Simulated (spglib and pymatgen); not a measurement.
Simulated powder pattern, Cu Kα1, λ = 1.54056 Å (kinematic, ideal powder, no thermal factors, no anomalous dispersion; the 14 strongest lines at most, above 1 %, up to 2θ = 90°):

| 2θ (°) | I/Imax (%) |
|---|---|
| 18.45 | 29 |
| 27.35 | 41 |
| 30.37 | 23 |
| 30.60 | 33 |
| 30.62 | 100 |
| 32.20 | 68 |
| 32.26 | 61 |
| 37.90 | 25 |
| 42.73 | 36 |
| 44.90 | 25 |
| 45.06 | 37 |
| 46.63 | 14 |
| 56.05 | 21 |
| 59.77 | 14 |

Which structure gives this pattern?
(A) KMo2(P2O7)2, P-1 (No. 2), a = 4.9985 Å, b = 7.3949 Å, c = 8.2978 Å, α = 90.22°, β = 93.07°, γ = 105.34°
(B) KSrPO4, Pnma (No. 62), a = 7.3423 Å, b = 5.5456 Å, c = 9.6266 Å, α = β = γ = 90.00°
(C) SrGe(PO4)2, C2/c (No. 15), a = 16.2259 Å, b = 5.0636 Å, c = 7.8899 Å, α = γ = 90.00°, β = 115.46°
(D) SrFe2(P2O7)2, P-1 (No. 2), a = 4.8699 Å, b = 7.2011 Å, c = 7.9791 Å, α = 89.64°, β = 87.41°, γ = 72.95°

B, KSrPO4, Pnma (No. 62), a = 7.3423 Å, b = 5.5456 Å, c = 9.6266 Å, α = β = γ = 90.00°

Other candidates: KMo2(P2O7)2, DFT-relaxed, Materials Project mp-1211413; SrFe2(P2O7)2, DFT-relaxed, Materials Project mp-556067; SrGe(PO4)2, DFT-relaxed, Materials Project mp-1020628.

Structure: Materials Project mp-17975, relaxed with DFT. By spglib and pymatgen, symprec 0.01 Å.
